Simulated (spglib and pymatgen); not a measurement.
```yaml
crystal:
  lattice:
    - [-3.28905, 3.31570, 4.66925]
    - [3.28905, -3.31570, 4.66925]
    - [3.28905, 3.31570, -4.66925]
  atoms:
    - { symbol: Co, position: [0.50000, 0.00000, 0.00000] }
    - { symbol: Co, position: [0.50000, 0.50000, 0.50000] }
    - { symbol: Ni, position: [0.12441, 0.37441, 0.75000] }
    - { symbol: Ni, position: [0.87559, 0.62559, 0.25000] }
    - { symbol: Ni, position: [0.00000, 0.00000, 0.00000] }
    - { symbol: Ni, position: [0.50000, 0.00000, 0.50000] }
    - { symbol: S, position: [0.26012, 0.77518, 0.01506] }
    - { symbol: S, position: [0.73988, 0.22482, 0.98494] }
    - { symbol: S, position: [0.26012, 0.24506, 0.48494] }
    - { symbol: S, position: [0.73988, 0.75494, 0.51506] }
    - { symbol: S, position: [0.26290, 0.24279, 0.02011] }
    - { symbol: S, position: [0.73710, 0.75721, 0.97989] }
    - { symbol: S, position: [0.72268, 0.24279, 0.47989] }
    - { symbol: S, position: [0.27732, 0.75721, 0.52011] }
```

**Question.** Give the reciprocal lattice vectors (with 2π) and the volume of the Brillouin zone.

**Answer.** rows in 1/Å:
```
0.0000  0.9475  0.6728
0.9552  0.0000  0.6728
0.9552  0.9475  0.0000
```

Zone volume 1.218 Å⁻³.

**Question.** How many irreducible k-points remain of a Γ-centred 7×7×7 mesh, with time reversal?

**Answer.** 64 of 343.

Structure: Materials Project mp-674355, relaxed with DFT. By spglib and pymatgen, symprec 0.01 Å.
